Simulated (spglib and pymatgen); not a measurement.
```cif
data_Ge16Lu16Mg4
_chemical_formula_sum 'Mg4 Lu16 Ge16'
_space_group_name_H-M_alt 'Pnma'
_space_group_IT_number 62
_space_group_name_Hall '-P 2ac 2n'
_cell_length_a 7.01998
_cell_length_b 14.27446
_cell_length_c 7.53838
_cell_angle_alpha 90.000
_cell_angle_beta 90.000
_cell_angle_gamma 90.000
loop_
_atom_site_label
_atom_site_type_symbol
_atom_site_symmetry_multiplicity
_atom_site_Wyckoff_symbol
_atom_site_fract_x
_atom_site_fract_y
_atom_site_fract_z
_atom_site_occupancy
Mg1 Mg 4 c 0.16374 0.25000 0.51667 1
Lu1 Lu 8 d 0.33393 0.12579 0.17639 1
Lu2 Lu 8 d 0.00751 0.59301 0.18147 1
Ge1 Ge 4 c 0.02825 0.25000 0.09351 1
Ge2 Ge 8 d 0.17659 0.03614 0.46517 1
Ge3 Ge 4 c 0.20822 0.75000 0.36045 1
```

Compute the powder pattern for Cu Kα radiation (λ = 1.54184 Å).

Simulated powder pattern, Cu Kα, λ = 1.54184 Å (kinematic, ideal powder, no thermal factors, no anomalous dispersion; the 30 strongest lines at most, above 1 %, up to 2θ = 90°):

```csv
2θ (°),I/Imax (%),hkl
18.35,15,(111)
23.60,15,(002)
24.95,20,(040)
26.14,13,(210)
27.58,16,(112)
28.74,22,(211)
32.89,87,(132)
33.57,15,(051)
33.89,100,(231)
34.61,42,(042)
35.51,14,(212)
35.99,10,(151)
36.98,34,(142)
37.20,10,(222)
37.82,15,(060)
37.88,26,(241)
38.57,25,(113)
40.36,36,(301)
40.74,12,(250)
46.09,9.4,(260)
50.55,15,(114)
53.51,19,(303)
53.93,14,(134)
54.72,9.8,(163)
57.27,16,(431)
59.56,9.9,(091)
59.91,28,(343)
69.18,12,(174)
72.40,9.4,(354)
74.88,9.2,(532)
```

Structure: Materials Project mp-1210685, relaxed with DFT. By spglib and pymatgen, symprec 0.01 Å.
